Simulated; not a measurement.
**S on Ni(111): change of the work function**

How does S on the fcc site change the work function of Ni(111) as the layer fills?

Main program and level: unnamed code; plane-wave DFT, PBE, built-in PAW.

### 1. Set-up

The cell holds 4 atoms: 4 Ni. Cell: a = 2.489 Å, b = 2.489 Å, c = 24.097 Å, α = 90.0°, β = 90.0°, γ = 60.0°. Vacuum lies along c.

### 2. The clean slab

The bare slab comes first, as the zero from which every change is counted. The two lowest layers are held at bulk places and the upper ones relax. The dipole correction removes the false field that a one-sided slab makes across the periodic vacuum, so each face gets a flat vacuum level of its own.

File input.yaml:

```yaml
crystal:
  lattice:
    - [2.4890158698, 0.0, 0.0]
    - [1.2445079349, 2.1555509736, 0.0]
    - [0.0, 0.0, 24.0968188426]
  atoms:
    - { symbol: Ni, position: [0.0, 0.0, 0.3734932839], spin: 0.7 }
    - { symbol: Ni, position: [0.3333333333, 0.3333333333, 0.4578310946], spin: 0.7 }
    - { symbol: Ni, position: [0.6666666667, 0.6666666667, 0.5421689054], spin: 0.7 }
    - { symbol: Ni, position: [0.0, 0.0, 0.6265067161], spin: 0.7 }
magnetization:
  spin_polarized: true
kpoints:
  mp_grid: { grid: [12, 12, 1] }
hamiltonian:
  xc: pbe
scf:
  occupations: { method: fermi_dirac, width: 0.1 }
  convergence: { dr2_threshold: 1.0e-08 }
efield:
  axis: 3
  dipole_correction: true
  ramp_position: 0.97
  ramp_width: 0.06
relax:
  f_tol: 0.02
  max_steps: 60
  constraints: [{ sites: [0, 1] }]
output:
  write_potential: true
  write_density: true
  volumetric_format: npy
```

Command:

```bash
> dft run input.yaml --threads 4 --pin off --max-ram 16384MiB --backend cpu --events-out ev --progress --plain --runs-dir out
```

Numbers of over 12 decimals in the logs are rounded to 6 here.

The log of the run:

```text
Engine: dft, aarch64-unknown-linux-gnu
Pseudopotentials: kind: paw
Pseudopotential: Ni, paw, valence charge 18, recommended cutoff 420 eV (normal), Ni.paw
Functional definition: PBE
  parameter kappa = 0.804
  parameter beta = 0.066725
  exchange = pbe_x(kappa = kappa, mu = beta*pi^2/3)
  correlation = pbe_c(beta = beta)
Crystal: 4 atoms, lattice volume = 129.284 Å³
Basis set: ecut = 420 eV, 2439 PW (Γ), exchange–correlation on 36×36×324 points (8 copies of the dense FFT grid, shifted against one another)
Bands: 45, of which v1, the nominal top of the filled ones, is band 36 counted from 1 (35 counted from 0)
Symmetry: 6 space group operations
k-points: 19 of 144 (time reversal used)
Non-local potential: Ni, projectors of the file, l = 0: 3, l = 1: 2, l = 2: 3, l = 3: 1
PAW form: soft (Blöchl's): semilocal exchange-correlation on the pseudo side does not see the compensation charge
PAW one-centre angular grid: Ni, 590 points (default); XC on 64 Gauss nodes
Initial density: superposition of atomic densities (neutral atoms: chi_scale 0, normalization atom)
Starting moments: Σ|m| = 2.8 μB on 4 of 4 sites
Initial wavefunctions: pseudopotential atomic-orbital guess
Functional: x = pbe(κ = 0.804, μ = 0.219515), c = pbe(β = 0.066725)
SCF iter   1: F=—  HF=-23353.905145 eV  |F-HF|=—  |Δ(HF+E_count)|=         —  Δρ=2.86e-2 (↑1.12e-2 ↓2.86e-2)  dr2=2.62e0  dr2_m=2.76e-1  M=2.997 μB ∫|m|=3.146 μB  β_m=1.00  ethr=3.10e-3  p=0.000 e·Å  D=3.58e-13 V/Å  ΔV_dip=-0.00 eV  dr2_dipole=4.80e-7  V_vac-E_F(+/−)=7.25/7.25 eV  ⟨swp⟩=10.9  Hψ=8806  notcnv=0  defer=16
Mixer restart at iter 1: flushing history
efield: sawtooth ramp at fractional position 0.9700 (set: `efield.ramp_position`, or a place that a band, a saddle search or an elastic batch's reference lends), width 0.0600; the density the first Hamiltonian is built on has a dipole p = 0.000 e·Å; the dipole correction subtracts the counter field D = 3.58e-13 V/Å, which shifts the + side's vacuum level by -0.00 eV against the − side's; the planar-averaged density in the ramp window peaks in size at 7.6e-6 e/Å³
preconditioner: auto → LDOS  [metal: Δε(μ)=0.005 eV  Ē_g=7.174 eV  σ=0.100 eV  W_gap=0.01  n_scr=18 (ndim 8)  ℏωp=20.7 eV  f_vac=0.604  D(μ)=7.90/eV (n_scr^D=102)]
spin=Collinear: LDOS preconditioning applied to the charge; magnetization (m = ρ↑ − ρ↓) channel mixes plain (no charge-response kernel on spin).
SCF iter   2: F=—  HF=-23354.537091 eV  |F-HF|=—  |Δ(HF+E_count)|=   6.32e-1  Δρ=1.21e-2 (↑1.21e-2 ↓9.37e-3)  dr2=4.70e-1  dr2_m=6.08e-3  M=2.950 μB ∫|m|=3.239 μB  β_m=0.32  ethr=3.10e-3  p=-0.000 e·Å  D=-1.18e-5 V/Å  ΔV_dip=0.00 eV  dr2_dipole=1.68e-7  V_vac-E_F(+/−)=6.45/6.45 eV  ⟨swp⟩=2.3  Hψ=2954  notcnv=0  defer=39
density mixer auto → msr1: a metal under ldos (density of states about μ 3.85 of a free-electron gas's, 18 screened modes)
SCF iter   3: F=—  HF=-23355.900691 eV  |F-HF|=—  |Δ(HF+E_count)|=    1.36e0  Δρ=6.31e-3 (↑6.31e-3 ↓4.98e-3)  dr2=1.22e-1  dr2_m=5.55e-3  M=2.942 μB ∫|m|=3.263 μB  β_m=0.52  ethr=6.53e-4  p=-0.000 e·Å  D=-2.13e-7 V/Å  ΔV_dip=0.00 eV  dr2_dipole=6.03e-9  V_vac-E_F(+/−)=6.01/6.01 eV  ⟨swp⟩=3.0  Hψ=2841  notcnv=0  defer=40
SCF iter   4: F=—  HF=-23357.393574 eV  |F-HF|=—  |Δ(HF+E_count)|=         —  Δρ=6.98e-3 (↑4.12e-3 ↓6.98e-3)  dr2=1.03e-1  dr2_m=3.75e-3  M=2.826 μB ∫|m|=3.215 μB  β_m=0.52  ethr=1.70e-4  p=-0.000 e·Å  D=-2.46e-6 V/Å  ΔV_dip=0.00 eV  dr2_dipole=3.15e-9  V_vac-E_F(+/−)=5.44/5.44 eV  ⟨swp⟩=3.7  Hψ=3872  notcnv=0  defer=38
SCF iter   5: F=—  HF=-23357.642354 eV  |F-HF|=—  |Δ(HF+E_count)|=   2.49e-1  Δρ=4.88e-3 (↑1.50e-3 ↓4.88e-3)  dr2=3.19e-2  dr2_m=5.57e-3  M=2.736 μB ∫|m|=3.135 μB  β_m=0.76  ethr=1.43e-4  p=0.000 e·Å  D=1.02e-6 V/Å  ΔV_dip=-0.00 eV  dr2_dipole=4.32e-9  V_vac-E_F(+/−)=5.26/5.26 eV  ⟨swp⟩=2.4  Hψ=2763  notcnv=0  defer=40
SCF iter   6: F=—  HF=-23357.693928 eV  |F-HF|=—  |Δ(HF+E_count)|=   5.16e-2  Δρ=2.88e-3 (↑1.47e-3 ↓2.88e-3)  dr2=1.26e-2  dr2_m=1.52e-3  M=2.669 μB ∫|m|=3.070 μB  β_m=0.86  ethr=4.44e-5  p=-0.000 e·Å  D=-5.89e-6 V/Å  ΔV_dip=0.00 eV  dr2_dipole=2.14e-8  V_vac-E_F(+/−)=5.15/5.15 eV  ⟨swp⟩=2.2  Hψ=2708  notcnv=0  defer=40
SCF iter   7: F=—  HF=-23357.694448 eV  |F-HF|=—  |Δ(HF+E_count)|=   5.20e-4  Δρ=2.31e-3 (↑1.35e-3 ↓2.31e-3)  dr2=9.68e-3  dr2_m=5.46e-4  M=2.662 μB ∫|m|=3.065 μB  β_m=0.72  ethr=1.75e-5  p=0.000 e·Å  D=1.37e-5 V/Å  ΔV_dip=-0.00 eV  dr2_dipole=5.06e-8  V_vac-E_F(+/−)=5.06/5.06 eV  ⟨swp⟩=2.7  Hψ=3609  notcnv=0  defer=46
SCF iter   8: F=—  HF=-23357.693229 eV  |F-HF|=—  |Δ(HF+E_count)|=   1.22e-3  Δρ=4.06e-4 (↑1.85e-4 ↓4.06e-4)  dr2=3.64e-4  dr2_m=1.71e-5  M=2.660 μB ∫|m|=3.064 μB  β_m=0.68  ethr=1.34e-5  p=-0.000 e·Å  D=-3.62e-6 V/Å  ΔV_dip=0.00 eV  dr2_dipole=1.02e-8  V_vac-E_F(+/−)=5.09/5.09 eV  ⟨swp⟩=2.0  Hψ=2577  notcnv=0  defer=48
SCF iter   9: F=—  HF=-23357.693190 eV  |F-HF|=—  |Δ(HF+E_count)|=   3.90e-5  Δρ=1.79e-4 (↑7.00e-5 ↓1.79e-4)  dr2=3.02e-5  dr2_m=1.70e-5  M=2.661 μB ∫|m|=3.067 μB  β_m=0.69  ethr=5.05e-7  p=0.000 e·Å  D=3.89e-6 V/Å  ΔV_dip=-0.00 eV  dr2_dipole=1.53e-8  V_vac-E_F(+/−)=5.09/5.09 eV  ⟨swp⟩=3.2  Hψ=3585  notcnv=0  defer=48
SCF iter  10: F=—  HF=-23357.693186 eV  |F-HF|=—  |Δ(HF+E_count)|=   3.73e-6  Δρ=5.06e-5 (↑4.29e-5 ↓5.06e-5)  dr2=1.84e-6  dr2_m=2.32e-6  M=2.661 μB ∫|m|=3.067 μB  β_m=0.80  ethr=4.19e-8  p=-0.000 e·Å  D=-3.67e-6 V/Å  ΔV_dip=0.00 eV  dr2_dipole=5.53e-9  V_vac-E_F(+/−)=5.08/5.08 eV  ⟨swp⟩=2.1  Hψ=2621  notcnv=0  defer=48
SCF iter  11: F=—  HF=-23357.693187 eV  |F-HF|=—  |Δ(HF+E_count)|=   9.70e-7  Δρ=2.05e-5 (↑1.28e-5 ↓2.05e-5)  dr2=6.07e-7  dr2_m=1.91e-7  M=2.661 μB ∫|m|=3.067 μB  β_m=0.87  ethr=2.55e-9  p=0.000 e·Å  D=7.88e-6 V/Å  ΔV_dip=-0.00 eV  dr2_dipole=2.87e-8  V_vac-E_F(+/−)=5.08/5.08 eV  ⟨swp⟩=2.1  Hψ=2535  notcnv=0  defer=48
SCF iter  12: F=—  HF=-23357.693187 eV  |F-HF|=—  |Δ(HF+E_count)|=   2.51e-7  Δρ=1.80e-5 (↑1.51e-5 ↓1.80e-5)  dr2=9.33e-7  dr2_m=1.72e-8  M=2.661 μB ∫|m|=3.067 μB  β_m=0.65  ethr=8.43e-10  p=-0.000 e·Å  D=-1.24e-5 V/Å  ΔV_dip=0.00 eV  dr2_dipole=7.47e-8  V_vac-E_F(+/−)=5.08/5.08 eV  ⟨swp⟩=2.5  Hψ=3401  notcnv=0  defer=48
SCF iter  13: F=—  HF=-23357.693187 eV  |F-HF|=—  |Δ(HF+E_count)|=   2.13e-7  Δρ=3.08e-6 (↑2.15e-6 ↓3.08e-6)  dr2=3.91e-8  dr2_m=2.54e-9  M=2.661 μB ∫|m|=3.067 μB  β_m=0.82  ethr=8.43e-10  p=-0.000 e·Å  D=-2.09e-6 V/Å  ΔV_dip=0.00 eV  dr2_dipole=9.96e-9  V_vac-E_F(+/−)=5.08/5.08 eV  ⟨swp⟩=2.1  Hψ=2507  notcnv=0  defer=48
[...]
density mixer auto → msr1: a metal under ldos (density of states about μ 3.54 of a free-electron gas's, 18 screened modes)
SCF iter   3: F=—  HF=-23357.695252 eV  |F-HF|=—  |Δ(HF+E_count)|=   3.47e-6  Δρ=3.61e-4 (↑3.61e-4 ↓2.26e-4)  dr2=1.98e-4  dr2_m=3.76e-5  M=2.664 μB ∫|m|=3.069 μB  β_m=0.44  ethr=1.15e-6  p=0.001 e·Å  D=1.05e-3 V/Å  ΔV_dip=-0.03 eV  dr2_dipole=3.96e-5  V_vac-E_F(+/−)=5.05/5.08 eV  ⟨swp⟩=1.8  Hψ=2163  notcnv=0  defer=48
SCF iter   4: F=—  HF=-23357.695307 eV  |F-HF|=—  |Δ(HF+E_count)|=   5.46e-5  Δρ=1.71e-4 (↑1.71e-4 ↓1.57e-4)  dr2=3.30e-5  dr2_m=2.06e-5  M=2.663 μB ∫|m|=3.067 μB  β_m=0.46  ethr=2.74e-7  p=0.001 e·Å  D=8.26e-4 V/Å  ΔV_dip=-0.02 eV  dr2_dipole=2.43e-8  V_vac-E_F(+/−)=5.06/5.08 eV  ⟨swp⟩=1.5  Hψ=1921  notcnv=0  defer=48
SCF iter   5: F=—  HF=-23357.695322 eV  |F-HF|=—  |Δ(HF+E_count)|=   1.50e-5  Δρ=7.39e-5 (↑5.22e-5 ↓7.39e-5)  dr2=5.11e-6  dr2_m=4.02e-6  M=2.662 μB ∫|m|=3.067 μB  β_m=0.61  ethr=4.58e-8  p=0.000 e·Å  D=6.00e-4 V/Å  ΔV_dip=-0.01 eV  dr2_dipole=8.35e-7  V_vac-E_F(+/−)=5.07/5.08 eV  ⟨swp⟩=2.1  Hψ=2952  notcnv=0  defer=48
SCF iter   6: F=—  HF=-23357.695328 eV  |F-HF|=—  |Δ(HF+E_count)|=   6.07e-6  Δρ=4.54e-5 (↑4.33e-5 ↓4.54e-5)  dr2=5.56e-6  dr2_m=7.72e-7  M=2.661 μB ∫|m|=3.066 μB  β_m=0.57  ethr=7.10e-9  p=0.000 e·Å  D=4.49e-4 V/Å  ΔV_dip=-0.01 eV  dr2_dipole=1.56e-7  V_vac-E_F(+/−)=5.07/5.08 eV  ⟨swp⟩=3.1  Hψ=3518  notcnv=0  defer=48
SCF iter   7: F=—  HF=-23357.695328 eV  |F-HF|=—  |Δ(HF+E_count)|=   4.70e-7  Δρ=2.52e-5 (↑2.52e-5 ↓1.49e-5)  dr2=2.59e-6  dr2_m=2.45e-7  M=2.661 μB ∫|m|=3.065 μB  β_m=0.52  ethr=7.10e-9  p=0.000 e·Å  D=3.65e-4 V/Å  ΔV_dip=-0.01 eV  dr2_dipole=9.20e-7  V_vac-E_F(+/−)=5.07/5.08 eV  ⟨swp⟩=2.1  Hψ=2796  notcnv=0  defer=48
SCF iter   8: F=—  HF=-23357.695328 eV  |F-HF|=—  |Δ(HF+E_count)|=   1.08e-7  Δρ=1.02e-5 (↑9.82e-6 ↓1.02e-5)  dr2=4.18e-8  dr2_m=1.01e-7  M=2.661 μB ∫|m|=3.065 μB  β_m=0.69  ethr=3.59e-9  p=0.000 e·Å  D=3.80e-4 V/Å  ΔV_dip=-0.01 eV  dr2_dipole=2.27e-9  V_vac-E_F(+/−)=5.07/5.08 eV  ⟨swp⟩=2.4  Hψ=2355  notcnv=0  defer=48
SCF iter   9: F=—  HF=-23357.695329 eV  |F-HF|=—  |Δ(HF+E_count)|=   1.88e-7  Δρ=4.90e-6 (↑4.07e-6 ↓4.90e-6)  dr2=1.37e-7  dr2_m=1.16e-8  M=2.660 μB ∫|m|=3.065 μB  β_m=0.62  ethr=5.81e-11  p=0.000 e·Å  D=3.76e-4 V/Å  ΔV_dip=-0.01 eV  dr2_dipole=2.33e-9  V_vac-E_F(+/−)=5.07/5.08 eV  ⟨swp⟩=3.1  Hψ=3695  notcnv=0  defer=48
SCF iter  10: F=—  HF=-23357.695329 eV  |F-HF|=—  |Δ(HF+E_count)|=   1.76e-9  Δρ=2.50e-6 (↑2.50e-6 ↓2.27e-6)  dr2=2.53e-8  dr2_m=3.14e-9  M=2.660 μB ∫|m|=3.065 μB  β_m=0.56  ethr=5.81e-11  p=0.000 e·Å  D=3.70e-4 V/Å  ΔV_dip=-0.01 eV  dr2_dipole=7.75e-9  V_vac-E_F(+/−)=5.07/5.08 eV  ⟨swp⟩=2.3  Hψ=3262  notcnv=0  defer=48
SCF iter  11: F=—  HF=-23357.695329 eV  |F-HF|=—  |Δ(HF+E_count)|=   3.96e-9  Δρ=1.37e-6 (↑1.37e-6 ↓1.25e-6)  dr2=3.07e-9  dr2_m=1.07e-9  M=2.660 μB ∫|m|=3.065 μB  β_m=0.56  ethr=3.52e-11  p=0.000 e·Å  D=3.74e-4 V/Å  ΔV_dip=-0.01 eV  dr2_dipole=4.12e-10  V_vac-E_F(+/−)=5.07/5.08 eV  ⟨swp⟩=2.0  Hψ=2494  notcnv=0  defer=48
SCF iter  12: F=—  HF=-23357.695329 eV  |F-HF|=—  |Δ(HF+E_count)|=  3.27e-11  Δρ=9.58e-7 (↑9.58e-7 ↓4.74e-7)  dr2=1.33e-9  dr2_m=5.63e-10  M=2.660 μB ∫|m|=3.065 μB  β_m=0.78  ethr=4.27e-12  p=0.000 e·Å  D=3.75e-4 V/Å  ΔV_dip=-0.01 eV  dr2_dipole=6.93e-11  V_vac-E_F(+/−)=5.07/5.08 eV  ⟨swp⟩=2.1  Hψ=2475  notcnv=0  defer=48
SCF iter  13: F=—  HF=-23357.695329 eV  |F-HF|=—  |Δ(HF+E_count)|=   1.54e-9  Δρ=2.68e-6 (↑4.01e-7 ↓2.68e-6)  dr2=1.69e-8  dr2_m=1.71e-9  M=2.660 μB ∫|m|=3.065 μB  β_m=0.89  ethr=1.84e-12  p=0.000 e·Å  D=3.77e-4 V/Å  ΔV_dip=-0.01 eV  dr2_dipole=1.12e-11  V_vac-E_F(+/−)=5.07/5.08 eV  ⟨swp⟩=2.0  Hψ=2430  notcnv=0  defer=48
SCF iter  14: F=-23357.695329 eV  HF=-23357.695329 eV  |F-HF|=3.15e-9  |Δ(HF+E_count)|=  7.89e-10  Δρ=9.53e-7 (↑4.16e-7 ↓9.53e-7)  dr2=3.21e-9  dr2_m=1.09e-10  M=2.660 μB ∫|m|=3.065 μB  ethr=1.84e-12  p=0.000 e·Å  D=3.78e-4 V/Å  ΔV_dip=-0.01 eV  dr2_dipole=6.19e-10  V_vac-E_F(+/−)=5.07/5.08 eV  ⟨swp⟩=6.3  Hψ=10600  notcnv=0
SCF 3 converged in 14 iterations: F = -23357.695329 eV  dr2 = 3.21e-9
relax step   3: F+E_penalty+E_count = -23357.69532856 eV  Δ(F+E_penalty+E_count) = -7.170e-4 eV  max|allowed force component| = 2.492e-3 eV/Å  Δτ_max = 0.0193 Å  (14 SCF iters, accepted)
NSCF: frozen V_eff on 19 k-points
the band table was solved once a step of the walk had ended and its energy, with any forces and stress, was formed, with the checks that follow a solve (9208 applications of the Hamiltonian). They found nothing against the state; the energy, forces and stress were not computed again (output.eigenvalues in the input reference)
WARN: The output density's exchange-correlation potential varies sharply where the density is thin. Do not read a vacuum level from v_tot or v_xc, or from such a field of the output density. On a cell that repeats whose density bears no net charge and no dipole along the vacuum's axis use v_es (v_loc + v_h of the components); under efield.dipole_correction with no amplitude use v_es + v_field, which holds any externa [...]
SCF converged after 14 iterations
Magnetization: 2.6604 μB (37.3302 up, 34.6698 down)
Absolute magnetization: 3.0681 μB (∫|ρ↑−ρ↓|, with the PAW one-centre terms)
Spin contamination: 0.0397 ħ² per cell (⟨S²⟩ above its minimum at these occupations)
Per-site moments (μB) at R_I (Å): [(0.697093, 1.026719), (0.715500, 1.024444), (0.716982, 1.017614), (0.700574, 1.017614)]
Free energy (F): -23357.695329 eV
Harris-Foulkes:  -23357.695329 eV  (|F-HF|=3.15e-9)
Internal energy: -23357.459514 eV  (E = F + TS)
E sigma→0 (E₀):  -23357.577421 eV
Entropy (-TS):   -0.235815 eV (-58.954 meV/atom)
Fermi energy:    2.806611 eV
Dipole field:    D = 0.000420 V/Å  (p = 0.000300 e·Å, saw-weighted, corrected)
Work function:   Φ+ = 5.0720 eV   Φ− = 5.0821 eV
Levels:          The Fermi level and band energies are counted from a zero that moves with the ramp; work functions are not
--- Per-component energies (eV) ---
  E_band       = -2233.047890
  E_kinetic    = 1126.070206
  E_local      = -172553.846970  (includes V_loc(G=0)·N_el)
  E_nonlocal   = 2547.333296
  E_hartree    = 84594.354199
  E_xc         = -336.334423
  E_vxc        = -433.429848  (∫ρ·V_xc dr)
  E_paw        = -6522.740071  (= ΣΔE_a)
  E_vpaw       = -2107.890488  (= ΣTr[D̂ρ^β])
  E_aug_tail   = 0.002094  (compensation charges beyond the density's cutoff)
  E_efield     = 0.000000  (sawtooth field / dipole correction)
  E_vefield    = 0.000307  (∫n·V_field dr)
  E_ewald      = 67787.702154
  E_smearing   = -0.235815  (= −TS)
  E_closure    = -0.000000  (closes the sum)
  Σ components = -23357.695329   (vs F -23357.695329, Δ=0.00e0)
--- Forces (eV/Å), atoms counted from 1 ---
  atom   1  Ni    -0.00000000    -0.00000000     0.14360102
  atom   2  Ni    -0.00000000     0.00000000    -0.14452175
  atom   3  Ni     0.00000000    -0.00000000    -0.00158484
  atom   4  Ni     0.00000000     0.00000000     0.00249224
  max |Σ_I F_I| component: 1.33e-5 eV/Å
--- Band table (eV; the first three rows and the last of 38) ---
  k-point 0 ↑: bands = [... 32 lower, 1.4980, 1.6464, 1.6464, 2.0208, 2.0208, 2.1301, 2.1788, 2.1788, ... 5 higher]
  k-point 1 ↑: bands = [... 32 lower, 1.4402, 1.5080, 1.6627, 1.6938, 1.8504, 2.0182, 2.1827, 2.7997, ... 5 higher]
  k-point 2 ↑: bands = [... 32 lower, 1.2167, 1.3936, 1.5035, 1.6730, 2.0108, 2.1822, 2.1914, 3.6577, ... 5 higher]
  k-point 18 ↓: bands = [... 32 lower, 2.7441, 2.8850, 2.8850, 2.8927, 7.8453, 8.0826, 8.0958, 8.8517, ... 5 higher]
--- Relaxed structure (3 steps of the walk, 3 accepted, 0 SCFs on fresh bases) ---
  F+E_penalty+E_count = -23357.69532856 eV   max|allowed force component| = 2.492e-3 eV/Å
  atoms:
    - { symbol: Ni, position: [0.0, 0.0, 0.373493] }
    - { symbol: Ni, position: [0.333333, 0.333333, 0.4578310946] }
    - { symbol: Ni, position: [0.666667, 0.666667, 0.541888] }
    - { symbol: Ni, position: [0, 0.0, 0.625102] }
```

Run time: 28 s. Hardware: 4 threads of Arm Neoverse V1, shared host; peak memory 0.53 GiB.

The steps of the relaxation:

```csv
step,energy less that of the first step (eV),largest force component (eV/Å)
1,0.0000,0.1468
2,-0.0014,0.0868
3,-0.0021,0.0025
```

Forces are held to the 6 operations that the run works with; a distortion that breaks them can't arise in this run.

The atoms that moved most (Å):

| atom | dx | dy | dz | length |
| --- | --- | --- | --- | --- |
| Ni4 | 0.000 | 0.000 | -0.034 | 0.034 |
| Ni3 | 0.000 | 0.000 | -0.007 | 0.007 |

The relaxed structure:

```cif
data_structure
_symmetry_space_group_name_H-M 'P 1'
_symmetry_Int_Tables_number 1
_cell_length_a 2.4890
_cell_length_b 2.4890
_cell_length_c 24.0968
_cell_angle_alpha 90.000
_cell_angle_beta 90.000
_cell_angle_gamma 60.000
_cell_volume 129.28
loop_
_atom_site_label
_atom_site_type_symbol
_atom_site_fract_x
_atom_site_fract_y
_atom_site_fract_z
_atom_site_occupancy
Ni1 Ni 0.00000 0.00000 0.37349 1
Ni2 Ni 0.33333 0.33333 0.45783 1
Ni3 Ni 0.66667 0.66667 0.54189 1
Ni4 Ni 0.00000 0.00000 0.62510 1
```

Numbers from this step:

```
energy at zero smearing   : -23357.5774 eV
total moment              : 2.660 μB
site moments              : 0.6971, 0.7155, 0.7170, 0.7006 μB
work function, upper face : 5.072 eV
dipole along the normal   : 3.00e-4 e·Å
```

Running mean over 2.032 Å of the planar mean; the ramp of the sawtooth is left out. Electron's electrostatic potential energy less the Fermi level against z:

z (Å), electron's electrostatic potential energy less the Fermi level (eV) and a bar from the least value:
```
      3.0        5.1 ##############################
      3.5        5.1 ##############################
      4.0        5.1 ##############################
      4.5        5.1 ##############################
      5.0        5.1 ##############################
      5.5        5.1 ##############################
      6.0        5.0 ##############################
      6.5        4.9 ##############################
      7.0        4.4 #############################
      7.5        2.2 #########################
      8.0       -3.2 ##############
      8.5       -8.4 ####
      9.0      -10.0 #
      9.5      -10.3 #
     10.0      -10.3 #
     10.5      -10.4 #
     11.0      -10.4 
     11.5      -10.4 
     12.0      -10.5 
     12.5      -10.5 
     13.0      -10.4 
     13.5      -10.5 
     14.0      -10.6 
     14.5      -10.5 
     15.0      -10.2 #
     15.5       -8.8 ####
     16.0       -4.0 #############
     16.5        1.7 ########################
     17.0        4.3 ############################
     17.5        4.9 ##############################
     18.0        5.0 ##############################
     18.5        5.1 ##############################
     19.0        5.1 ##############################
     19.5        5.1 ##############################
     20.0        5.1 ##############################
     20.5        5.1 ##############################
     21.0        5.1 ##############################
```

Site moment by atom:

```
atom  site moment (μB)
 Ni1             0.697
 Ni2             0.716
 Ni3             0.717
 Ni4             0.701
```

The relaxation took 3 steps and lowered the energy by 0.0021 eV; the largest force on the free atoms ends at 0.0025 eV/Å.

The work function of the upper face is 5.07 eV.

(Part 1 of 4 ends here.)

[Logs are printed without paths, hosts, clocks, repeated set-up lines and the standing remarks that a program may print on its own settings, such as how far it seeks lower states.]

[Hosts, paths, dates, database ids (printed as entryN), source tags and the programs' standing remarks are cut or masked in the printed files.]

[Maps of the electrostatic potential energy from the program leave out the sawtooth potential of an applied field or a dipole correction, so their vacuum need not be flat; planar profiles and work functions include it.]
